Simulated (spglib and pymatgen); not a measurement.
The cell below is in an arbitrary setting: basis, origin, orientation and order of atoms are not standard.

```xyz
1
Lattice="-2.7432 0.9248 1.0234 -4.9619 -1.3908 -2.8310 0.6072 -2.9819 -1.8194" Properties=species:S:1:pos:R:3 pbc="T T T"
Mg    -6.2327    -0.6243    -1.5074
```

What is the symmetry of this crystal? Give space group, standard cell and sites.

Cubic, point group m-3m, Pearson symbol cI2, bcc (W type) structure; the primitive cell holds 1 atom. Sites, in one of the equivalent choices of origin:

Space group Im-3m (No. 229); a = b = c = 3.546 Å, α = β = γ = 90.00°

| atom | site | symmetry | x | y | z |
|---|---|---|---|---|---|
| Mg | 2a | m-3m | 0.0000 | 0.0000 | 0.0000 |

The structure is the DFT-relaxed one (GGA, GGA+U or r2SCAN) of Materials Project entry mp-110. By spglib and pymatgen, symprec 0.01 Å.
